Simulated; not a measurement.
# One base run on Zr (P1, 4 atoms in the cell) and variants with one or two settings moved

```xyz
4
Lattice="3.2194 0.0000 0.0000 -1.6097 2.7881 0.0000 0.0000 0.0000 10.3585" Properties=species:S:1:pos:R:3 pbc="T T T"
Zr    -0.0246    -0.0072    -0.0722
Zr    -0.0326     0.0314     5.2832
Zr     0.0574     1.8853     2.5886
Zr     1.6095     0.8787     7.7382
```

Base run A: the program with PBE, PAW files, self-consistent single point.

Its settings: basis.ecutwfc = 420 eV; kpoints.mp_grid.grid = 11 11 3; hamiltonian.xc = pbe; hamiltonian.pseudopotentials = {kind: paw} (an earlier, softer set of the program's PAW files); scf.occupations.method = cold; scf.occupations.width = 0.1 eV.

The starting cell was generated: these elements placed on a structure prototype, without a prior relaxation; it need not be a known phase or ordering of this composition. Its atoms were displaced at random from the sites of space group no. 194. The program's pressure includes its estimate of the finite-basis (Pulay) stress.

ΔF is the free energy per atom less that of run A. A dash stands where there is no value to compare (another energy zero or no entropy term, no result, no spin, no clean gap, or a mesh too coarse for one). Absolute energies have different zeros for different potentials, functionals, Hubbard and dispersion terms and are not compared across them.

Runs E sample the zone with one or two k-points, far too few for so small a cell.

Run A gave: pressure (GPa) 0.87; largest force (eV/Å) 0.628; k-points 182; rough core time (s) 40.

Runs:
- B: crystal.symmetry.detect: default → false
- C: hamiltonian.xc: pbe → revpbe; hamiltonian.dispersion: default → d4 [revPBE-D4]
- D: scf.occupations.method: cold → methfessel_paxton
- E: kpoints.mp_grid.grid: 11 11 3 → 1 1 1
- F: hamiltonian.xc: pbe → rpbe [RPBE]
- G: scf.mixing.algorithm: default (the program chose MSR1) → anderson; scf.mixing.beta: default → 0.1
- H: scf.eigensolver.kind: default (the program chose band_cg) → davidson
- I: scf.mixing.algorithm: default (the program chose MSR1) → anderson; scf.mixing.ndim: default → 2

What does run F change against A?

The pressure goes from 0.87 to 3.13 GPa and the largest force goes from 0.628 to 0.652 eV/Å.

```csv
run,ΔF (meV/atom),pressure (GPa),largest force (eV/Å),k-points,rough core time (s)
A,0.00,0.87,0.628,182,40
B,0.00,0.87,0.628,182,50
C,–,0.54,0.641,182,40
D,0.51,0.88,0.633,182,40
E,367.2,36.94,1.826,1,1
F,–,3.13,0.652,182,40
G,0.00,0.87,0.628,182,50
H,0.00,0.87,0.628,182,80
I,0.00,0.87,0.628,182,50
```

Keys are those of the program.
